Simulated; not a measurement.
A geometry optimisation was started from the structure below. Al(Me)2(OH2) (intended: bonds 2 Al–C, 1 Al–O, 6 C–H, 2 H–O), positions of C6 and O10 exchanged.

```xyz
12

Al     0.4086     0.7318     0.5767
C      1.6944     0.0286    -0.8509
H      1.6646    -1.0633    -0.9663
H      2.7233     0.2632    -0.5517
H      1.5717     0.4502    -1.8569
C     -1.1128     1.0778    -0.7946
H     -1.1417    -1.4691     0.9001
H     -1.7112    -0.1694     1.9412
H     -0.2860    -1.0796     2.3729
O     -0.8054    -0.6279     1.5219
H     -1.0346     1.1379    -1.7518
H     -1.9707     0.7198    -0.5406
```
Charge 0, spin multiplicity 2.

Method: PBE0/def2-TZVP, unrestricted.

After 48 energy evaluations the energy has fallen by 6.67 eV and it rearranges. Against the start: No longer counted as bonds: H8–O10 (1.10 → 2.69 Å). Newly counted as bonds: Al1–H8 (2.68 → 1.61 Å). The end point (C1): minimum.

Final geometry:
Distances (Å): Al1–C2 1.961, Al1–C6 1.959, Al1–H8 1.609, Al1–O10 2.051, C2–H3 1.095, C2–H4 1.095, C2–H5 1.095, C6–H11 1.091, C6–H12 1.092, H7–O10 0.966, H9–O10 0.964; angles (°): C2–Al1–C6 118.4, C2–Al1–H8 119.4, C2–Al1–O10 103.7, C6–Al1–H8 116.1, C6–Al1–O10 96.8, H8–Al1–O10 94.0, Al1–C2–H3 112.3, Al1–C2–H4 112.1, Al1–C2–H5 111.1, H3–C2–H4 107.5, H3–C2–H5 106.8, H4–C2–H5 106.7, Al1–C6–H11 124.5, Al1–C6–H12 124.7, H11–C6–H12 110.5, Al1–O10–H7 106.7, Al1–O10–H9 109.1, H7–O10–H9 107.3.

Another start of this set ends 0.63 eV lower at this level (the intended structure, bonds 2 Al–C, 1 Al–O, 6 C–H, 2 H–O; Cs). At the end point <S²> = 0.75. Bonds are judged by distance (1.2 times the sum of covalent radii, 1.32 for bridging hydrogen, 1.5 where pieces are held stiffly; atoms across a flat four-ring of two O, N, S or halogen bridges, and doubly bridged s-block atoms, are not joined).
